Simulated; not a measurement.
# 1T-PbTe2 monolayer in a perpendicular field, part 2 of 2

What dipole does a perpendicular field induce in the 1T-PbTe2 monolayer? A positive field points along +c.

Plane-wave DFT, PBE-D3(BJ), built-in PAW (set soft_1); PAW set soft_1.

So far. Step 2 (Relaxation): The lattice constant a goes from 3.875 to 3.882 Å.

## (3) Atoms held, field 0

A sawtooth potential applies the field, turning back in the middle of the vacuum. With the dipole correction the typed value is the field outside the slab. The induced dipole is small, so the SCF threshold is tight.

The cell differs from the one that the last finished run ended in (c 37.173 → 22.374 Å).

File input.yaml:

```yaml
crystal:
  lattice:
    - [3.8824449684, 0.0, 0.0]
    - [-1.9412224842, 3.3622959714, 0.0]
    - [0.0, 0.0, 22.3735238697]
  atoms:
    - { symbol: Te, position: [0.6666666667, 0.3333333333, 0.402261175] }
    - { symbol: Pb, position: [0.0, 0.0, 0.5] }
    - { symbol: Te, position: [0.3333333333, 0.6666666667, 0.597738825] }
kpoints:
  mp_grid: { grid: [12, 12, 1] }
  band_path:
    path: [[0, 0, 0], [0.5, 0, 0], [0.33333333, 0.33333333, 0], [0, 0, 0]]
    npoints: 16
hamiltonian:
  xc: pbe
  dispersion: d3bj
  pseudopotentials: { kind: paw, paw: { folder: soft_1 } }
scf:
  occupations: { method: fermi_dirac, width: 0.02585 }
  convergence: { dr2_threshold: 1.0e-10 }
efield:
  axis: 3
  dipole_correction: true
  ramp_position: 0.97
  ramp_width: 0.06
  amplitude: 0
output:
  dos: { projected: true, e_range: [-6, 5] }
  write_potential: true
  write_density: true
  volumetric_format: npy
  elf: true
```

Command:

```
$ dft run input.yaml --threads 2 --pin off --max-ram 3072MiB --backend cpu --events-out ev --progress --plain --runs-dir out
```

Numbers of over 12 decimals in the logs are rounded to 6 here.

Log:

```text
[...]
Crystal: 3 atoms, lattice volume = 292.062 Å³
Basis set: ecut = 420 eV, 5763 PW (Γ)
Bands: 28, of which v1, the nominal top of the filled ones, is band 23 counted from 1 (22 counted from 0)
Symmetry: 6 space group operations
k-points: 19 of 144 (time reversal used)
[...]
SCF iter   1: F=—  HF=-25869.514400 eV  |F-HF|=—  |Δ(HF+E_count)|=         —  Δρ=6.35e-3  dr2=1.96e-1  ethr=4.29e-4  p=0.000 e·Å  D=8.46e-14 V/Å  ΔV_dip=-0.00 eV  dr2_dipole=5.20e-12  V_vac-E_F(+/−)=5.52/5.52 eV  ⟨swp⟩=1.6  Hψ=4015  notcnv=0
efield: sawtooth ramp at fractional position 0.9700 (set: `efield.ramp_position`, or a place that a band, a saddle search or an elastic batch's reference lends), width 0.0600; the density the first Hamiltonian is built on has a dipole p = 0.000 e·Å; the dipole correction subtracts the counter field D = 8.46e-14 V/Å, which shifts the + side's vacuum level by -0.00 eV against the − side's; the planar-averaged density in the ramp window peaks in size at 5.8e-7 e/Å³
[...]
SCF iter   2: F=—  HF=-25869.489610 eV  |F-HF|=—  |Δ(HF+E_count)|=   2.48e-2  Δρ=2.88e-3  dr2=5.77e-2  ethr=4.25e-4  p=0.000 e·Å  D=1.41e-6 V/Å  ΔV_dip=-0.00 eV  dr2_dipole=4.12e-11  V_vac-E_F(+/−)=5.09/5.09 eV  ⟨swp⟩=3.7  Hψ=1022  notcnv=0  defer=1
[...]
SCF iter   9: F=-25869.474240 eV  HF=-25869.474240 eV  |F-HF|=3.64e-11  |Δ(HF+E_count)|=  9.46e-10  Δρ=9.61e-8  dr2=4.89e-11  ethr=1.00e-12  p=-0.000 e·Å  D=-2.74e-7 V/Å  ΔV_dip=0.00 eV  dr2_dipole=1.28e-11  V_vac-E_F(+/−)=5.11/5.11 eV  ⟨swp⟩=6.8  Hψ=1979  notcnv=0
SCF 1 converged in 9 iterations: F = -25869.474240 eV  dr2 = 4.89e-11
[...]
NSCF: frozen V_eff on 49 k-points
efield: sawtooth ramp at fractional position 0.9700 (kept from the solve that this one continues, or follows in the run), width 0.0600; the density the first Hamiltonian is built on has a dipole p = -0.000 e·Å; the dipole correction subtracts the counter field D = -2.74e-7 V/Å, which shifts the + side's vacuum level by +0.00 eV against the − side's; the planar-averaged density in the ramp window peaks in size at 5.7e-7 e/Å³
WARN: The output density's exchange-correlation potential varies sharply where the density is thin. Do not read a vacuum level from v_tot or v_xc, or from such a field of the output density. On a cell that repeats whose density bears no net charge and no dipole along the vacuum's axis use v_es (v_loc + v_h of the components); under efield.dipole_correction with no amplitude use v_es + v_field, which holds any externa [...]
SCF converged after 9 iterations
Free energy (F): -25869.474240 eV
[...]
Internal energy: -25869.471808 eV  (E = F + TS)
E sigma→0 (E₀):  -25869.473024 eV
Entropy (-TS):   -0.002432 eV (-0.811 meV/atom)
Fermi energy:    -0.416423 eV
Dipole field:    D = 0.000004 V/Å  (p = 0.000006 e·Å, saw-weighted, corrected)
Work function:   Φ+ = 5.1054 eV   Φ− = 5.1055 eV
Levels:          The Fermi level and band energies are counted from a zero that moves with the ramp; work functions are not
[...]
--- Band table (eV; the first three rows and the last of 19) ---
  k-point 0: bands = [... 19 lower, -0.1865, 0.2514, 0.2514, 0.5533, 0.5533, 3.3824, 4.0164, 4.0164, ... 1 higher]
  k-point 1: bands = [... 19 lower, -0.7503, -0.0340, 0.0806, 0.4079, 0.4843, 3.4202, 3.7821, 4.0780, ... 1 higher]
  k-point 2: bands = [... 19 lower, -1.7834, -1.0531, -0.3048, 0.2857, 0.2953, 2.6969, 4.1301, 4.1961, ... 1 higher]
  k-point 18: bands = [... 19 lower, -3.6071, -3.6071, -1.8523, -1.8523, -1.2302, 2.2371, 2.2371, 3.5847, ... 1 higher]
```

Elapsed: 12 s, on 2 threads of Intel Xeon Platinum 8488C (Sapphire Rapids), shared host; peak memory 0.64 GiB.

In the SCF lines HF is the Harris–Foulkes energy and dr2 the Hartree energy of the density residual, in eV; the loop may stop once dr2 is under the threshold and the program's other checks hold. Hψ counts applications of the Hamiltonian.

This step gave:

| Item | Value |
| --- | --- |
| energy at zero smearing | -25869.4730 eV |
| work function, upper face | 5.105 eV |
| dipole along the normal | 5.99e-6 e·Å |

Running mean over a fixed 2.5 Å (it still follows the layers) of the planar mean; the ramp of the sawtooth is left out. The electron's electrostatic potential energy less the Fermi level by z:

```csv
z (Å),electron's electrostatic potential energy less the Fermi level (eV)
3,5.11
4,5.11
5,5.10
6,5.05
7,4.10
8,0.473
9,-2.44
10,-4.61
11,-4.94
12,-5.21
13,-3.32
14,-0.963
15,2.80
16,4.93
17,5.10
18,5.10
19,5.11
```

The density of states has structure finer than the step of the table below, so its rows give means over 0.2 eV, whole bins alone (the curve runs from -6 to 1.99 eV). Peaks (eV: height): -2.75: 8.27, -2.33: 3.81, -2.06: 2.69, -1.84: 3.93, -1.67: 5.18, -0.38: 4.33, -0.24: 5.12.

The density of states by energy, zero at the Fermi level; means over each step:

```csv
energy (eV),density of states (states/eV a cell)
-4.4,0
-4.2,0.331
-4.0,1.16
-3.8,1.27
-3.6,1.66
-3.4,1.04
-3.2,0.752
-3.0,1.57
-2.8,4.60
-2.6,2.56
-2.4,3.35
-2.2,1.98
-2.0,1.84
-1.8,2.95
-1.6,4.20
-1.4,2.50
-1.2,2.31
-1.0,2.29
-0.8,2.01
-0.6,2.28
-0.4,3.70
-0.2,3.90
0.0,2.92
0.2,2.24
0.4,2.29
0.6,1.91
0.8,1.73
1.0,0.263
1.2,0
```

Projected DOS per atom over height of the atomic layer and energy from the Fermi level. Layers: Te Pb Te from below.

Ten even steps from '0' (0.00 states/eV) to '9' (1.64 states/eV), each cell a mean:
```
000
000
000
414
616
717
929
515
616
828
727
525
747
656
111
333
222
000
000
000
000
000
```
Columns: height of the atomic layer (Å) from 9 to 13.4; rows upwards: energy from the Fermi level (eV) from -5.96 to 1.96.

Electronic bands along the path, in eV, zero at the Fermi level:

```csv
point,band 20,band 21,band 22,band 23,band 24,band 25,band 26,band 27
Γ,0.23,0.67,0.67,0.97,0.97,3.80,4.43,4.43
halfway,-2.23,-1.44,-0.31,0.22,0.45,2.69,4.40,4.45
M,-2.80,-2.10,-0.98,-0.48,0.00,2.23,3.27,4.04
halfway,-2.72,-2.45,-1.63,-1.08,-0.23,2.42,3.07,4.05
K,-3.19,-3.19,-1.44,-1.44,-0.81,2.65,2.65,4.00
halfway,-2.36,-1.81,-0.97,-0.40,0.58,3.04,3.32,4.85
Γ,0.23,0.67,0.67,0.97,0.97,3.80,4.43,4.43
```

ELF in the ca plane at fractional y = 0.000, with atoms of Pb within 0.2 Å of it. It is the smooth field of the valence electrons, not physical close to the nuclei.

Ten even steps from '0' (0.00) to '9' (0.70), each cell a mean:
```
00000000000000000111124520154211110000000000
00000000000000012344333554554334432100000000
00000000000000135788753455543567875310000000
00000000000001358998875333335788998631000000
00000000000001479998886311136888899741000000
00000000000001369998886322236888999741000000
00000000000000247898864344434688997521000000
00000000000000013566543456653356653210000000
00000000000000001122224542354222211000000000
00000000000000000011124510055211100000000000
```
Columns run along c (16.0 Å, from fractional 0.09 to 0.81 of the cell), rows up along a (3.9 Å). Atoms in or near the plane, at fractional coordinates: Pb at (0.50, 0.00).

Electrostatic potential energy in the ca plane at fractional y = 0.000, with atoms of Pb within 0.2 Å of it. With pseudopotentials it is smooth inside the atoms' cores, unlike the true potential.

Values in eV, 6 rows by 16 columns, each cell a mean:
```
  5   5   5   5   5   5   4   2 -22 -35  -8   3   4   5   5   5
  5   5   5   5   5   4   2   0  -5 -13  -1   0   3   5   5   5
  5   5   5   5   5   4  -2  -4   1   1   0  -5   1   4   5   5
  5   5   5   5   5   4  -1  -3   1   0   0  -4   2   4   5   5
  5   5   5   5   5   4   3   1 -10 -23  -2   2   4   5   5   5
  5   5   5   5   5   5   4   2 -25 -35 -10   3   4   5   5   5
```
Columns run along c (16.0 Å, from fractional 0.09 to 0.81 of the cell; values clipped at the 3rd and 97th percentile), rows up along a (3.9 Å). Atoms in or near the plane, at fractional coordinates: Pb at (0.50, 0.00).

Valence density in the ca plane at fractional y = 0.000, with atoms of Pb within 0.2 Å of it. It is the smooth field of the valence electrons, not physical close to the nuclei.

Values in e/Å³, 6 rows by 16 columns, each cell a mean:
```
0.0 0.0 0.0 0.0 0.0 0.0 0.0 0.1 1.5 4.0 0.4 0.1 0.0 0.0 0.0 0.0
0.0 0.0 0.0 0.0 0.0 0.0 0.1 0.2 0.3 0.6 0.2 0.2 0.1 0.0 0.0 0.0
0.0 0.0 0.0 0.0 0.0 0.0 0.2 0.3 0.1 0.1 0.2 0.3 0.1 0.0 0.0 0.0
0.0 0.0 0.0 0.0 0.0 0.0 0.2 0.3 0.1 0.1 0.2 0.3 0.1 0.0 0.0 0.0
0.0 0.0 0.0 0.0 0.0 0.0 0.1 0.1 0.5 1.2 0.2 0.1 0.1 0.0 0.0 0.0
0.0 0.0 0.0 0.0 0.0 0.0 0.0 0.1 1.9 5.2 0.5 0.1 0.0 0.0 0.0 0.0
```
Columns run along c (16.0 Å, from fractional 0.09 to 0.81 of the cell), rows up along a (3.9 Å). Atoms in or near the plane, at fractional coordinates: Pb at (0.50, 0.00).

The work function of the upper face is 5.11 eV.

## (4) Single point, field 0.1 V/Å

Changes to input.yaml since step 3:

```diff
@@ -24,7 +24,6 @@
   dipole_correction: true
-  ramp_position: 0.97
-  ramp_width: 0.06
-  amplitude: 0
+  ramp_position: 0.9589
+  ramp_width: 0.0822
+  amplitude: 0.1
 output:
-  dos: { projected: true, e_range: [-6, 5] }
   write_potential: true
@@ -32,2 +31 @@
   volumetric_format: npy
-  elf: true
```

Log:

```text
[...]
Crystal: 3 atoms, lattice volume = 292.062 Å³
Basis set: ecut = 420 eV, 5763 PW (Γ)
Bands: 28, of which v1, the nominal top of the filled ones, is band 23 counted from 1 (22 counted from 0)
Symmetry: 6 space group operations
k-points: 19 of 144 (time reversal used)
[...]
k-point 0: bands = [... 19 lower, -0.1872, 0.2508, 0.2508, 0.5528, 0.5528, 3.3726, 4.0159, 4.0159, ... 1 higher]
  k-point 1: bands = [... 19 lower, -0.7509, -0.0345, 0.0801, 0.4073, 0.4838, 3.4127, 3.7669, 4.0774, ... 1 higher]
  k-point 2: bands = [... 19 lower, -1.7839, -1.0536, -0.3054, 0.2852, 0.2947, 2.6949, 4.1296, 4.1664, ... 1 higher]
  k-point 18: bands = [... 19 lower, -3.6079, -3.6073, -1.8564, -1.8493, -1.2307, 2.2341, 2.2390, 3.5840, ... 1 higher]
[key lines of the parts left out:]
SCF converged after 10 iterations
Free energy (F): -25869.476790 eV
Fermi energy:    -0.416936 eV
Dipole field:    D = 0.031601 V/Å  (p = 0.051005 e·Å, saw-weighted, corrected)
```

Run time: 10 s. Hardware: 2 threads; peak memory 0.57 GiB; 21 s of CPU time.

The dipole is 0.0510 e·Å.

## (5) Atoms held, field -0.1 V/Å

Changes to input.yaml since step 4:

```diff
@@ -26,3 +26,3 @@
   ramp_width: 0.0822
-  amplitude: 0.1
+  amplitude: -0.1
 output:
```

Log:

```text
[...]
Crystal: 3 atoms, lattice volume = 292.062 Å³
Basis set: ecut = 420 eV, 5763 PW (Γ)
Bands: 28, of which v1, the nominal top of the filled ones, is band 23 counted from 1 (22 counted from 0)
Symmetry: 6 space group operations
k-points: 19 of 144 (time reversal used)
[...]
k-point 0: bands = [... 19 lower, -0.1872, 0.2508, 0.2508, 0.5528, 0.5528, 3.3726, 4.0159, 4.0159, ... 1 higher]
  k-point 1: bands = [... 19 lower, -0.7509, -0.0345, 0.0801, 0.4073, 0.4838, 3.4127, 3.7669, 4.0774, ... 1 higher]
  k-point 2: bands = [... 19 lower, -1.7839, -1.0536, -0.3054, 0.2852, 0.2947, 2.6949, 4.1296, 4.1664, ... 1 higher]
  k-point 18: bands = [... 19 lower, -3.6079, -3.6073, -1.8564, -1.8493, -1.2307, 2.2341, 2.2390, 3.5840, ... 1 higher]
[key lines of the parts left out:]
SCF converged after 10 iterations
Free energy (F): -25869.476790 eV
Fermi energy:    -0.416936 eV
Dipole field:    D = -0.031601 V/Å  (p = -0.051005 e·Å, saw-weighted, corrected)
```

Wall time 11 s (2 threads); peak memory 0.56 GiB.

The dipole is -0.0510 e·Å.

## (6) Response, atoms held

This step: plane-wave DFT, PBE-D3(BJ), built-in PAW (set soft_1); response to a field along the normal, atoms held; PAW set soft_1.

The dipoles give the slope, and the difference of two potentials shows where the field is screened.

This step gave:

- equivalent conductor thickness p/(ε₀AE): 7.070 Å
- distance between the outer atoms: 4.374 Å

Table of dipole of the cell by applied field:

```csv
applied field (V/Å),dipole of the cell (e·Å)
-0.1000,-0.0510
0.0000,6.0e-6
0.1000,0.0510
```

Local field over the applied field, running mean. From the potentials at -0.1 and 0.1 V/Å; running mean over 2.5 Å. Local field over applied field against z:

```csv
z (Å),local field over applied field
4.5,0.997
5.0,0.993
5.5,0.979
6.0,0.945
6.5,0.869
7.0,0.735
7.5,0.562
8.0,0.383
8.5,0.217
9.0,0.0887
9.5,0.0238
10.0,0.00754
10.5,0.00477
11.0,8.5e-4
11.5,0.00171
12.0,0.00546
12.5,0.00933
13.0,0.0338
13.5,0.116
14.0,0.257
14.5,0.427
15.0,0.607
15.5,0.774
16.0,0.893
16.5,0.957
17.0,0.984
17.5,0.994
18.0,0.998
```

Electrons, planar mean, per unit field. The induced electron density by z:

```csv
z (Å),induced electron density (e/Å³ per V/Å)
4.03,3.6e-6
4.47,1.0e-5
4.77,2.0e-5
5.22,5.3e-5
5.52,1.0e-4
5.97,2.5e-4
6.41,5.9e-4
6.71,0.00101
7.16,0.00207
7.46,0.00296
7.91,0.00356
8.35,0.00179
8.65,8.4e-4
9.10,3.2e-4
9.40,3.7e-4
9.84,4.2e-4
10.29,-4.2e-4
10.59,-5.5e-4
11.04,-2.0e-4
11.34,2.0e-4
11.78,5.5e-4
12.08,4.2e-4
12.53,-4.2e-4
12.98,-3.7e-4
13.28,-3.2e-4
13.72,-8.4e-4
14.02,-0.00179
14.47,-0.00356
14.92,-0.00296
15.21,-0.00207
15.66,-0.00101
15.96,-5.9e-4
16.41,-2.5e-4
16.85,-1.0e-4
17.15,-5.3e-5
17.60,-2.0e-5
17.90,-1.0e-5
18.35,-3.6e-6
```

By hand: between -0.1 and 0.1 V/Å the dipole changes by 0.1020 e·Å, a slope of 0.5101 e·Å²/V. A perfect conductor of thickness t has p = ε₀AEt, so t = 180.95 × 0.5101 / 13.054 = 7.07 Å (e/ε₀ = 180.95 V·Å, A in Å²).

The induced dipole is that of a conductor 7.07 Å thick.

## (7) What came out

| Property | Result |
| --- | --- |
| gap without field | none |
| work function, upper face | 5.11 eV |
| equivalent conductor thickness, atoms held | 7.07 Å |

**Reading.** The induced dipole equals that of a perfect conductor 7.07 Å thick, while the outer atoms lie 4.37 Å apart. There is no gap over 0.03 eV, with or without the field. Spin-orbit coupling is left out, which matters for the bands of elements this heavy.

[Logs are printed without paths, hosts, clocks, repeated set-up lines and the standing remarks that a program may print on its own settings, such as how far it seeks lower states.]

[Hosts, paths, dates, database ids (printed as entryN), source tags and the programs' standing remarks are cut or masked in the printed files.]

[Maps of the electrostatic potential energy from the program leave out the sawtooth potential of an applied field or a dipole correction, so their vacuum need not be flat; planar profiles and work functions include it.]

[The density of states shown here was stored with 400 of the rows of the run's finer table, so its peaks can read low, often by over a quarter, or be missed, and its means over a window can be off by a tenth or more.]
